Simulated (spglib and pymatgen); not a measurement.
**Nd₂Tc₂O₇: a form to analyse**

```
Nd2Tc2O7
1.0
    0.00000     5.22598     5.22598
    5.22598     0.00000     5.22598
    5.22598     5.22598     0.00000
Nd Tc O
4 4 14
Direct
  0.12500   0.62500   0.62500
  0.62500   0.62500   0.12500
  0.62500   0.12500   0.62500
  0.62500   0.62500   0.62500
  0.62500   0.12500   0.12500
  0.12500   0.12500   0.62500
  0.12500   0.62500   0.12500
  0.12500   0.12500   0.12500
  0.79390   0.79390   0.20610
  0.04390   0.04390   0.45610
  0.20610   0.20610   0.79390
  0.45610   0.45610   0.04390
  0.20610   0.79390   0.79390
  0.45610   0.04390   0.04390
  0.79390   0.20610   0.20610
  0.04390   0.45610   0.45610
  0.79390   0.20610   0.79390
  0.04390   0.45610   0.04390
  0.20610   0.79390   0.20610
  0.45610   0.04390   0.45610
  0.50000   0.50000   0.50000
  0.75000   0.75000   0.75000
```

Problem. Determine the space group and list the independent atoms.

Solution. Cubic, point group m-3m, Pearson symbol cF88; the primitive cell holds 22 atoms. Sites, in one of the equivalent choices of origin:

Space group Fd-3m, origin choice 1 (No. 227); a = 10.452 Å, b = 10.452 Å, c = 10.452 Å, α = 90.00°, β = 90.00°, γ = 90.00°

| atom | site | symmetry | x | y | z |
|---|---|---|---|---|---|
| Nd | 16c | .-3m | 0.1250 | 0.1250 | 0.1250 |
| Tc | 16d | .-3m | 0.6250 | 0.6250 | 0.6250 |
| O | 48f | 2.mm | 0.0000 | 0.0000 | 0.2939 |
| O | 8a | -43m | 0.0000 | 0.0000 | 0.0000 |

The structure is the DFT-relaxed one (GGA, GGA+U or r2SCAN) of Materials Project entry mp-1191821. By spglib and pymatgen, symprec 0.01 Å.
